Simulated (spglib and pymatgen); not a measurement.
Space group Immm (No. 71); a = 4.2244 Å, b = 6.6659 Å, c = 13.9735 Å, α = β = γ = 90.00°

| atom | site | symmetry | x | y | z |
|---|---|---|---|---|---|
| Y | 2d | mmm | 0.0000 | 0.5000 | 0.0000 |
| Y | 4i | mm2 | 0.0000 | 0.0000 | 0.1295 |
| Cu | 8l | m.. | 0.0000 | 0.1900 | 0.3306 |
| Ge | 4j | mm2 | 0.0000 | 0.5000 | 0.2165 |
| Ge | 4h | m2m | 0.5000 | 0.1914 | 0.0000 |

Q: What layers does a cut along (010) meet, and what is the surface unit cell?

A: Surface mesh 4.224 Å × 13.974 Å, angle 90.0°, area 59.03 Å². The stacking repeats (up to a lateral shift) every 3.333 Å. Layers (atoms within 0.1 Å grouped), per mesh:

```tsv
layer	height (Å)	atoms	gap to next (Å)
1	0.00	Cu2 Ge	0.79
2	0.80	Ge Cu2	1.27
3	2.07	Ge2 Y3	1.27
```

Coordinates from mp-1103265 of the Materials Project (computed, not measured). Analysis: spglib and pymatgen, 0.01 Å.
